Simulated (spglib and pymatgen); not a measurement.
CsPbF₃ structure problem

```
CsPbF3
1.0
    3.44699     1.99012     5.34571
   -3.44699     1.99012     5.34571
    0.00000    -3.98025     5.34571
Cs Pb F
2 2 6
Cartesian
  0.00000   0.00000  12.15678
  0.00000   0.00000   4.13822
  0.00000   0.00000   0.13407
  0.00000   0.00000   8.15263
 -0.39296   2.20068   9.34627
 -1.70936  -1.44065   9.34627
  2.10232  -0.76003   9.34627
  1.34467   1.23010   6.67342
  0.39296  -1.77957   6.67342
 -1.73763   0.54947   6.67342
```

Question: Give the reciprocal lattice vectors (with 2π) and the volume of the Brillouin zone.

Answer: rows in 1/Å:
```
 0.9114   0.5262   0.3918
-0.9114   0.5262   0.3918
 0.0000  -1.0524   0.3918
```

Zone volume 1.127 Å⁻³.

Question: Reduce the Γ-centred 4×4×4 Monkhorst–Pack mesh by symmetry and time reversal: how many points are left?

Answer: 13 of 64.

Question: Give a standard band path and its points in this reciprocal basis.

Answer: Several could match; the one computed here: the path of Hinuma et al. (seekpath, lattice type hR1): Γ–T, T–H_2, H_0–L, L–Γ, Γ–S_0, S_2–F, F–Γ.

| point | k1 | k2 | k3 |
|---|---|---|---|
| Γ | 0.0000 | 0.0000 | 0.0000 |
| T | 0.5000 | 0.5000 | 0.5000 |
| H_2 | 0.7409 | 0.2591 | 0.5000 |
| H_0 | 0.5000 | -0.2591 | 0.2591 |
| L | 0.5000 | 0.0000 | 0.0000 |
| S_0 | 0.3795 | -0.3795 | 0.0000 |
| S_2 | 0.6205 | 0.0000 | 0.3795 |
| F | 0.5000 | 0.0000 | 0.5000 |

Coordinates from mp-20282 of the Materials Project (computed, not measured). (spglib and pymatgen; tolerance 0.01 Å.)
